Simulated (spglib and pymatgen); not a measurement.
## Cs3TlF6: a form to analyse

Cs3TlF6: tetragonal, a = 6.8597 Å, b = 6.8597 Å, c = 10.3373 Å, α = 90.00°, β = 90.00°, γ = 90.00°.

### Question
Give the spacings of the planes (-2 1 2) and (3 -1 -2) and the angle between them.

### Answer
d(-2 1 2) = 2.638 Å, d(3 -1 -2) = 2.000 Å, angle between normals 169.3°; both lie in the zone [0 2 -1].

### Question
Give the spacings of the planes (-2 2 1) and (102) and the angle between them.

### Answer
d(-2 2 1) = 2.361 Å, d(102) = 4.128 Å, angle between normals 103.4°; both lie in the zone [4 5 -2].

### Question
Compute d for (-2 -1 3) and (2 1 -1) and their interplanar angle.

### Answer
d(-2 -1 3) = 2.291 Å, d(2 1 -1) = 2.941 Å, angle between normals 154.9°; both lie in the zone [-1 2 0].

The structure is the DFT-relaxed one (GGA, GGA+U or r2SCAN) of Materials Project entry mp-561827. Analysis: spglib and pymatgen, 0.01 Å.
